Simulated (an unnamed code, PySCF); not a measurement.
Reaction: C3H6O (SMILES CC(C)=O) → C2H3O (SMILES C[C]=O, doublet) + CH3 (SMILES [CH3], doublet) (the C-C bond breaks)
Each species at its own B3LYP-D3(BJ)/def2-TZVP minimum (unnamed code).

Total energies in hartree (unnamed code). Radicals and triplets start from unrestricted determinants; spin-orbit coupling is neglected. Correlated methods leave the cores frozen. No relativity.

```csv
species,HF/cc-pVTZ,CCSD(T)/cc-pVTZ,HF/cc-pVQZ,CCSD(T)/cc-pVQZ,CCSD(T)/cc-pVDZ,CCSDT(Q)/cc-pVDZ
1: C3H6O (SMILES CC(C)=O),-192.03408,-192.83646,-192.04789,-192.89543,-192.63669,-192.63907
"2: C2H3O (SMILES O=[C]C, doublet)",-152.35621,-152.93577,-152.36765,-152.98170,-152.78454,-152.78679
"3: CH3 (SMILES [CH3], doublet)",-39.57748,-39.76098,-39.58026,-39.77245,-39.71583,-39.71634
```

**Question.** Work out the bond dissociation energy (enthalpy at 298 K, ideal-gas terms from PySCF's Hessians at B3LYP-D3(BJ)/def2-TZVP) in kJ/mol: take Hartree-Fock from cc-pVQZ, extrapolate the CCSD(T) correlation energy as X^-3 (X = 3, 4), and add CCSDT(Q) - CCSD(T) in cc-pVDZ. The further terms named in the bracket sum to -0.00802 hartree. 1 hartree = 2625.5 kJ/mol.

**Answer.** 
Species 1: correlation (64·(-0.84754) - 27·(-0.80238))/37 = -0.88049; step -0.00238; E1 = -192.04789 + (-0.88049) + (-0.00238) = -192.93076
Species 2: correlation (64·(-0.61405) - 27·(-0.57956))/37 = -0.63922; step -0.00225; E2 = -152.36765 + (-0.63922) + (-0.00225) = -153.00912
Species 3: correlation (64·(-0.19219) - 27·(-0.18350))/37 = -0.19853; step -0.00051; E3 = -39.58026 + (-0.19853) + (-0.00051) = -39.77930
-1·E1 +1·E2 +1·E3 -0.00802 = 0.13432 hartree = 352.7 kJ/mol. From measured enthalpies of formation at 298 K: 84.3 kcal/mol (Active Thermochemical Tables 1.112 (ions: stationary electron), as tabulated in the package chemicals). The calculations leave out spin-orbit terms. The composite differs from it by -0.2 kJ/mol; core, relativistic and spin-orbit terms are not in it.
